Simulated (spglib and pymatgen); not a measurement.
Space group Pcca (No. 54); a = 9.8018 Å, b = 5.8055 Å, c = 10.4581 Å, α = 90.00°, β = 90.00°, γ = 90.00°

```tsv
atom	site	symmetry	x	y	z
Ta	4c	.2.	0.0000	0.6067	0.2500
Cl	4d	..2	0.2500	0.0000	0.0373
F	8f	1	0.1486	0.1103	0.4338
F	8f	1	0.1207	0.3848	0.1868
F	8f	1	0.3837	0.1415	0.1823
F	8f	1	0.5982	0.3667	0.0946
```

### Question
Generate every atomic position in the conventional cell.

### Answer
40 atoms, in fractional coordinates:

| atom | x | y | z |
|---|---|---|---|
| Ta | 0.0000 | 0.3933 | 0.7500 |
| Ta | 0.0000 | 0.6067 | 0.2500 |
| Ta | 0.5000 | 0.3933 | 0.2500 |
| Ta | 0.5000 | 0.6067 | 0.7500 |
| Cl | 0.2500 | 0.0000 | 0.0373 |
| Cl | 0.2500 | 0.0000 | 0.5373 |
| Cl | 0.7500 | 0.0000 | 0.4627 |
| Cl | 0.7500 | 0.0000 | 0.9627 |
| F | 0.1486 | 0.1103 | 0.4338 |
| F | 0.1486 | 0.8897 | 0.9338 |
| F | 0.3514 | 0.1103 | 0.9338 |
| F | 0.3514 | 0.8897 | 0.4338 |
| F | 0.6486 | 0.1103 | 0.5662 |
| F | 0.6486 | 0.8897 | 0.0662 |
| F | 0.8514 | 0.1103 | 0.0662 |
| F | 0.8514 | 0.8897 | 0.5662 |
| F | 0.1207 | 0.3848 | 0.1868 |
| F | 0.1207 | 0.6152 | 0.6868 |
| F | 0.3793 | 0.3848 | 0.6868 |
| F | 0.3793 | 0.6152 | 0.1868 |
| F | 0.6207 | 0.3848 | 0.8132 |
| F | 0.6207 | 0.6152 | 0.3132 |
| F | 0.8793 | 0.3848 | 0.3132 |
| F | 0.8793 | 0.6152 | 0.8132 |
| F | 0.1163 | 0.1415 | 0.6823 |
| F | 0.1163 | 0.8585 | 0.1823 |
| F | 0.3837 | 0.1415 | 0.1823 |
| F | 0.3837 | 0.8585 | 0.6823 |
| F | 0.6163 | 0.1415 | 0.3177 |
| F | 0.6163 | 0.8585 | 0.8177 |
| F | 0.8837 | 0.1415 | 0.8177 |
| F | 0.8837 | 0.8585 | 0.3177 |
| F | 0.0982 | 0.3667 | 0.9054 |
| F | 0.0982 | 0.6333 | 0.4054 |
| F | 0.4018 | 0.3667 | 0.4054 |
| F | 0.4018 | 0.6333 | 0.9054 |
| F | 0.5982 | 0.3667 | 0.0946 |
| F | 0.5982 | 0.6333 | 0.5946 |
| F | 0.9018 | 0.3667 | 0.5946 |
| F | 0.9018 | 0.6333 | 0.0946 |

Coordinates from mp-28185 of the Materials Project (computed, not measured). (spglib and pymatgen; tolerance 0.01 Å.)
